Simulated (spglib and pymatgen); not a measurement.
CsH$_{5}$N$_{2}$: orthorhombic, a = 7.1754 Å, b = 5.3233 Å, c = 9.9281 Å, α = 90.00°, β = 90.00°, γ = 90.00°.

Question: Give the spacings of the planes (230) and (-1 2 0) and the angle between them.

Answer: d(230) = 1.591 Å, d(-1 2 0) = 2.496 Å, angle between normals 46.7°; both lie in the zone [001].

Question: Give the spacings of the planes (332) and (230) and the angle between them.

Answer: d(332) = 1.370 Å, d(230) = 1.591 Å, angle between normals 18.9°; both lie in the zone [-6 4 3].

Question: Give the spacings of the planes (3 2 -2) and (0 -1 2) and the angle between them.

Answer: d(3 2 -2) = 1.675 Å, d(0 -1 2) = 3.630 Å, angle between normals 132.5°; both lie in the zone [2 -6 -3].

Structure: Materials Project mp-1198227, relaxed with DFT. (spglib and pymatgen; tolerance 0.01 Å.)
